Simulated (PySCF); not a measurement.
Gas-phase reaction: 3 SnHCl + 5 H = SnCl₃ + 2 SnH₄

Energies from PySCF (xtb for GFN2), thermal terms from the rigid-rotor harmonic-oscillator model, ideal gas at 1 bar. † marks an energy on the PBE0/def2-TZVP geometry and frequencies; other levels use their own. Open shells (unrestricted): H (multiplicity 2), SnCl₃ (multiplicity 2); the rest are closed-shell singlets. GFN2 has no spin-polarisation term. B3LYP is the form with VWN-RPA correlation. Sn: scalar-relativistic def2 core potential, no spin-orbit coupling. SnHCl, SnCl₃: computed as isolated molecules; such fragments, hydroxides, amides, oligomers or adducts are transient or little studied in the gas. The harmonic model lacks anharmonicity and excited electronic states, which grow with temperature; levels with a mode under 35 cm⁻¹ are left out. Soft modes under 120 cm⁻¹ make the harmonic entropy rough for SnCl₃.

ΔH° and ΔS° at 298 K: B3LYP/def2-TZVP† -1072 kJ, -587 J/K; BLYP/def2-TZVP† -1025 kJ, -587 J/K; GFN2-xTB -1046 kJ, -583 J/K; HF/def2-TZVP† -866 kJ, -587 J/K; M06-2X/def2-TZVP† -1093 kJ, -587 J/K.

Task: With the heat capacities included, give log10 K (1 bar) at 500, 600, 1000, 2000, 2500 K from B3LYP/def2-TZVP†, BLYP/def2-TZVP†, GFN2-xTB, HF/def2-TZVP†, M06-2X/def2-TZVP†.

Result: 
```json
[
 {"T (K)": "500", "B3LYP/def2-TZVP†": "81.0", "BLYP/def2-TZVP†": "76.1", "GFN2-xTB": "78.5", "HF/def2-TZVP†": "59.6", "M06-2X/def2-TZVP†": "83.2"},
 {"T (K)": "600", "B3LYP/def2-TZVP†": "62.2", "BLYP/def2-TZVP†": "58.1", "GFN2-xTB": "60.0", "HF/def2-TZVP†": "44.3", "M06-2X/def2-TZVP†": "64.0"},
 {"T (K)": "1000", "B3LYP/def2-TZVP†": "24.3", "BLYP/def2-TZVP†": "21.8", "GFN2-xTB": "23.0", "HF/def2-TZVP†": "13.5", "M06-2X/def2-TZVP†": "25.4"},
 {"T (K)": "2000", "B3LYP/def2-TZVP†": "-4.2", "BLYP/def2-TZVP†": "-5.4", "GFN2-xTB": "-4.9", "HF/def2-TZVP†": "-9.6", "M06-2X/def2-TZVP†": "-3.7"},
 {"T (K)": "2500", "B3LYP/def2-TZVP†": "-9.9", "BLYP/def2-TZVP†": "-10.8", "GFN2-xTB": "-10.4", "HF/def2-TZVP†": "-14.1", "M06-2X/def2-TZVP†": "-9.4"}
]
```
